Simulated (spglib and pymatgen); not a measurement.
# Ca3SnH2 in Cmcm

Space group Cmcm (No. 63); a = 8.841 Å, b = 11.418 Å, c = 5.238 Å, α = 90.00°, β = 90.00°, γ = 90.00°

```tsv
atom	site	symmetry	x	y	z
Ca	4c	m2m	0.0000	0.1104	0.2500
Ca	8g	..m	0.2029	0.3894	0.2500
Sn	4c	m2m	0.0000	0.6933	0.2500
H	8e	2..	0.1510	0.0000	0.0000
```

Question: What layers does a cut along (100) meet, and what is the surface unit cell?

Answer: Surface mesh 5.238 Å × 11.418 Å, angle 90.0°, area 59.81 Å². The stacking repeats (up to a lateral shift) every 4.420 Å. Layers (atoms within 0.1 Å grouped), per mesh:

| layer | height (Å) | atoms | gap to next (Å) |
|---|---|---|---|
| 1 | 0.00 | Ca2 Sn2 | 1.33 |
| 2 | 1.33 | H2 | 0.46 |
| 3 | 1.79 | Ca2 | 0.83 |
| 4 | 2.63 | Ca2 | 0.46 |
| 5 | 3.09 | H2 | 1.33 |

The structure is the DFT-relaxed one (GGA, GGA+U or r2SCAN) of Materials Project entry mp-984605. By spglib and pymatgen, symprec 0.01 Å.
